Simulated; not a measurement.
# TaGe structure problem

```yaml
crystal:
  lattice:
    - [0.00000, 2.62844, 2.62844]
    - [2.62844, 0.00000, 2.62844]
    - [2.62844, 2.62844, 0.00000]
  atoms:
    - { symbol: Ge, position: [0.00000, 0.00000, 0.00000] }
    - { symbol: Ta, position: [0.50000, 0.50000, 0.50000] }
```

Q: Give the reciprocal lattice vectors (with 2π) and the volume of the Brillouin zone.

A: rows in 1/Å:
```
-1.1952   1.1952   1.1952
 1.1952  -1.1952   1.1952
 1.1952   1.1952  -1.1952
```

Zone volume 6.830 Å⁻³.

Q: How many irreducible k-points remain of a Γ-centred 14×14×14 mesh, with time reversal?

A: 104 of 2744.

Cell and atoms are relaxed ones (PBE, not spin-polarised, no dispersion term). This is a model phase: the elements were set into a structure type, and it need not exist. (spglib and pymatgen; tolerance 0.01 Å.)
